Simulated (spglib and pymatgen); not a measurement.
## MgZnCo in Imma

Space group Imma (No. 74); a = 4.8702 Å, b = 5.0115 Å, c = 7.0546 Å, α = β = γ = 90.00°

```csv
atom,site,symmetry,x,y,z
Mg,4e,mm2,0.0000,0.7500,0.1172
Zn,4b,2/m..,0.0000,0.0000,0.5000
Co,4c,.2/m.,0.2500,0.2500,0.2500
```

### Question
Decompose the zone-centre vibrations into irreducible representations and say which are IR or Raman active.

### Answer
Point group mmm, 6 atoms in the primitive cell, 18 modes. Γ = Ag + B2g + B3g + 2Au + 5B1u + 4B2u + 4B3u. Acoustic: B1u + B2u + B3u. IR active: 4B1u + 3B2u + 3B3u. Raman active: Ag + B2g + B3g. Silent: 2Au. (Labels as in phonopy's character tables, standard setting.)

The structure is the DFT-relaxed one (GGA, GGA+U or r2SCAN) of Materials Project entry mp-1221921. Analysis: spglib and pymatgen, 0.01 Å.
